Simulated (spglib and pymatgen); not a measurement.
Space group R-3m, hexagonal axes (No. 166); a = 4.020 Å, b = 4.020 Å, c = 19.817 Å, α = 90.00°, β = 90.00°, γ = 120.00°

```
atom  site  symmetry       x       y       z
----  ----  --------  ------  ------  ------
Na      3b       -3m  0.0000  0.0000  0.5000
Gd      3a       -3m  0.0000  0.0000  0.0000
S       6c        3m  0.0000  0.0000  0.2564
```

Expand the sites to the full conventional cell.

12 atoms, in fractional coordinates:

```json
[
 {"atom": "Na", "x": "0.0000", "y": "0.0000", "z": "0.5000"},
 {"atom": "Na", "x": "0.3333", "y": "0.6667", "z": "0.1667"},
 {"atom": "Na", "x": "0.6667", "y": "0.3333", "z": "0.8333"},
 {"atom": "Gd", "x": "0.0000", "y": "0.0000", "z": "0.0000"},
 {"atom": "Gd", "x": "0.3333", "y": "0.6667", "z": "0.6667"},
 {"atom": "Gd", "x": "0.6667", "y": "0.3333", "z": "0.3333"},
 {"atom": "S", "x": "0.0000", "y": "0.0000", "z": "0.2564"},
 {"atom": "S", "x": "0.0000", "y": "0.0000", "z": "0.7436"},
 {"atom": "S", "x": "0.3333", "y": "0.6667", "z": "0.4103"},
 {"atom": "S", "x": "0.3333", "y": "0.6667", "z": "0.9231"},
 {"atom": "S", "x": "0.6667", "y": "0.3333", "z": "0.0769"},
 {"atom": "S", "x": "0.6667", "y": "0.3333", "z": "0.5897"}
]
```

The structure is the DFT-relaxed one (GGA, GGA+U or r2SCAN) of Materials Project entry mp-8260. Worked out with spglib and pymatgen to 0.01 Å.
